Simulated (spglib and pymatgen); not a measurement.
Te2W: one structure

An unreduced description of a crystal follows.

```
Te2W
1.0
    3.41369     1.03053    -6.27573
    0.21528   -13.05896   -10.32912
   -5.22902     0.17618     3.51367
Te W
8 4
Direct
  0.15335   0.43217   0.02058
  0.69441   0.39111   0.02629
  0.38900   0.69652   0.58252
  0.92999   0.15553   0.68105
  0.15335   0.93217   0.23606
  0.92999   0.65553   0.57559
  0.69441   0.89111   0.23035
  0.38900   0.19652   0.67412
  0.78451   0.30101   0.42232
  0.29889   0.78663   0.97870
  0.78451   0.80101   0.83432
  0.29889   0.28663   0.27794
```

Question: Determine the space group and list the independent atoms.

Answer: Orthorhombic, point group mm2, Pearson symbol oP12; the primitive cell holds 12 atoms. Sites, in one of the equivalent choices of origin:

Space group Pmn2₁ (No. 31); a = 3.519 Å, b = 6.302 Å, c = 15.006 Å, α = β = γ = 90.00°

```tsv
atom	site	symmetry	x	y	z
Te	2a	m..	0.0000	0.2042	0.4102
Te	2a	m..	0.0000	0.3027	0.8693
Te	2a	m..	0.5000	0.1423	0.1459
Te	2a	m..	0.0000	0.6480	0.1048
W	2a	m..	0.0000	0.0440	0.0147
W	2a	m..	0.5000	0.3996	0.0003
```

Coordinates from mp-22693 of the Materials Project (computed, not measured). By spglib and pymatgen, symprec 0.01 Å.
